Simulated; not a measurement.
Unnamed-code run on BiF₃ (R32, 8 atoms in the cell): self-consistent single point.

Level of theory: RPBE-D3BJ-ATM, default PAW files made with PBE (plane waves; the unnamed code).

```yaml
crystal:
  lattice:
    - [3.01179, 1.73886, 5.08674]
    - [-3.01179, 1.73886, 5.08674]
    - [0.00000, -3.47771, 5.08674]
  atoms:
    - { symbol: Bi, position: [0.23700, 0.23700, 0.23700] }
    - { symbol: Bi, position: [0.76300, 0.76300, 0.76300] }
    - { symbol: F, position: [0.43000, 0.57000, 0.00000] }
    - { symbol: F, position: [0.00000, 0.43000, 0.57000] }
    - { symbol: F, position: [0.57000, 0.00000, 0.43000] }
    - { symbol: F, position: [0.07000, 0.93000, 0.50000] }
    - { symbol: F, position: [0.50000, 0.07000, 0.93000] }
    - { symbol: F, position: [0.93000, 0.50000, 0.07000] }
```

Reference input (self-consistent single point, DFT, PBE, plane waves, default PAW files): kpoints.mp_grid.grid = 5 5 5; hamiltonian.xc = pbe; hamiltonian.pseudopotentials = {kind: paw} (the program's default PAW files); scf.occupations.method = fermi_dirac; scf.occupations.width = 0.1 eV. This run's input differs from it in these lines:

Input for the unnamed code:
```diff
@@ -19,3 +19,4 @@
 hamiltonian:
-  xc: pbe
+  xc: rpbe
+  dispersion: d3bjatm
   pseudopotentials:
```

Log, with long lists cut:

```
SCF iter   1: F=—  HF=-29690.995850 eV  |F-HF|=—  |Δ(HF+E_count)|=         —  Δρ=4.23e-3  dr2=3.04e-2  ethr=1.77e-3  ⟨swp⟩=6.2  Hψ=3268  notcnv=0
all-band conjugate gradients solve this SCF's bands
preconditioner: auto → Resta (q_TF=auto, 2.389 Å⁻¹)
SCF iter   2: F=—  HF=-29690.992450 eV  |F-HF|=—  |Δ(HF+E_count)|=   3.40e-3  Δρ=2.21e-3  dr2=3.39e-3  ethr=4.22e-5  ⟨swp⟩=2.2  Hψ=1712  notcnv=0  defer=27
   [... lines left out ...]
SCF iter   4: F=—  HF=-29690.991470 eV  |F-HF|=—  |Δ(HF+E_count)|=   4.00e-4  Δρ=3.22e-4  dr2=1.39e-4  ethr=1.67e-6  ⟨swp⟩=2.1  Hψ=1011  notcnv=0  defer=27
SCF iter   5: F=—  HF=-29690.991393 eV  |F-HF|=—  |Δ(HF+E_count)|=   7.73e-5  Δρ=1.12e-4  dr2=1.77e-5  ethr=1.94e-7  ⟨swp⟩=2.1  Hψ=1456  notcnv=0  defer=27
SCF iter   6: F=—  HF=-29690.991482 eV  |F-HF|=—  |Δ(HF+E_count)|=   8.91e-5  Δρ=3.56e-5  dr2=1.80e-6  ethr=2.46e-8  ⟨swp⟩=2.0  Hψ=1147  notcnv=0  defer=27
SCF iter   7: F=-29690.991474 eV  HF=-29690.991475 eV  |F-HF|=2.02e-7  |Δ(HF+E_count)|=   7.03e-6  Δρ=4.40e-6  dr2=3.14e-8  ethr=1.39e-10  ⟨swp⟩=9.3  Hψ=4564  notcnv=0
SCF 1 converged in 7 iterations: F = -29690.991474 eV  dr2 = 3.14e-8
Free energy (F): -29690.991474 eV
Internal energy: -29690.991474 eV  (E = F + TS)
E sigma→0 (E₀):  -29690.991474 eV
Entropy (-TS):   -0.000000 eV (-0.000 meV/atom)
Fermi energy:    5.752066 eV
--- Forces (eV/Å), atoms counted from 1 ---
  atom   1  Bi    -0.00000000     0.00000000     4.69176963
  atom   2  Bi     0.00000000    -0.00000000    -4.69176963
  atom   3  F     -0.14107391    -0.00000000     0.00000000
  atom   4  F      0.07053695    -0.12217359     0.00000000
  atom   5  F      0.07053695     0.12217359    -0.00000000
  atom   6  F      1.05164215    -0.00000000     0.00000000
  atom   7  F     -0.52582107     0.91074881    -0.00000000
  atom   8  F     -0.52582107    -0.91074881     0.00000000
--- Stress (GPa, compression-positive) ---
       12.614690      -0.000000      -0.000000
       -0.000000      12.614690       0.000000
        0.000000       0.000000       8.496523
  P = ⅓ Tr σ = 11.2420 GPa (112.420 kbar)
  The stress holds the Pulay correction. Without it, at fixed plane waves, as pw.x and ABINIT print it: P = 10.8352 GPa
```

The run converged in 7 iterations. Against the reference run the pressure goes from 12.45 to 11.24 GPa, the largest force goes from 4.756 to 4.692 eV/Å and the gap on the mesh goes from 3.035 to 3.128 eV.

The starting cell was generated: these elements placed on a structure prototype, without a prior relaxation; it need not be a known phase or ordering of this composition. Spin-orbit coupling is off. With a pressure of about 11 GPa the cell is away from its equilibrium volume at this level. Forces in this geometry exceed 1 eV/Å. The unnamed code's pressure includes its estimate of the finite-basis (Pulay) stress.
